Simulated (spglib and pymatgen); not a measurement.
Space group Pbam (No. 55); a = 10.7812 Å, b = 18.6580 Å, c = 4.7572 Å, α = β = γ = 90.00°

```json
[
 {"atom": "Ta", "site": "4h", "symmetry": "..m", "x": "0.0662", "y": "0.1191", "z": "0.5000"},
 {"atom": "Ta", "site": "4h", "symmetry": "..m", "x": "0.2920", "y": "0.4630", "z": "0.5000"},
 {"atom": "Ta", "site": "4g", "symmetry": "..m", "x": "0.1928", "y": "0.0581", "z": "0.0000"},
 {"atom": "Ta", "site": "4g", "symmetry": "..m", "x": "0.3990", "y": "0.3896", "z": "0.0000"},
 {"atom": "Ni", "site": "4e", "symmetry": "..2", "x": "0.0000", "y": "0.0000", "z": "0.2502"},
 {"atom": "Te", "site": "4g", "symmetry": "..m", "x": "0.1444", "y": "0.4351", "z": "0.0000"},
 {"atom": "Te", "site": "4h", "symmetry": "..m", "x": "0.3294", "y": "0.3111", "z": "0.5000"},
 {"atom": "Te", "site": "4h", "symmetry": "..m", "x": "0.3311", "y": "0.1001", "z": "0.5000"},
 {"atom": "Te", "site": "4g", "symmetry": "..m", "x": "0.1097", "y": "0.2045", "z": "0.0000"}
]
```

**Question.** Which lines does a powder of this crystal give with Mo Kα radiation (λ = 0.71073 Å)?

**Answer.** Simulated powder pattern, Mo Kα, λ = 0.71073 Å (kinematic, ideal powder, no thermal factors, no anomalous dispersion; the 30 strongest lines at most, above 1 %, up to 2θ = 45°):

```
2θ (°)  I/Imax (%)          hkl
------  ----------  -----------
4.36           100  (110)+(020)
7.56           9.1  (130)+(200)
8.74           6.5  (220)+(040)
11.64          4.8        (211)
14.90           14        (321)
15.78          3.7  (350)+(420)
15.84           11        (251)
16.15           25        (161)
16.73          9.6        (341)
17.18           18        (002)
17.57          9.5        (411)
17.74          3.2  (112)+(022)
17.98          6.0  (351)+(171)
18.64           17        (431)
18.80          6.1  (132)+(202)
19.11          5.0  (280)+(370)
19.16           11        (271)
19.31          5.8  (222)+(042)
19.91          4.3        (181)
20.09          4.9  (530)+(460)
20.76          4.3  (242)+(312)
23.41          3.9  (352)+(422)
27.51          2.8        (590)
29.39          4.8        (163)
30.88          4.2        (433)
31.21          2.8        (273)
31.99          3.7        (712)
32.62          4.8        (592)
33.83          2.6  (682)+(752)
34.77          2.9        (004)
```

The structure is the DFT-relaxed one (GGA, GGA+U or r2SCAN) of Materials Project entry mp-1197091. By spglib and pymatgen, symprec 0.01 Å.
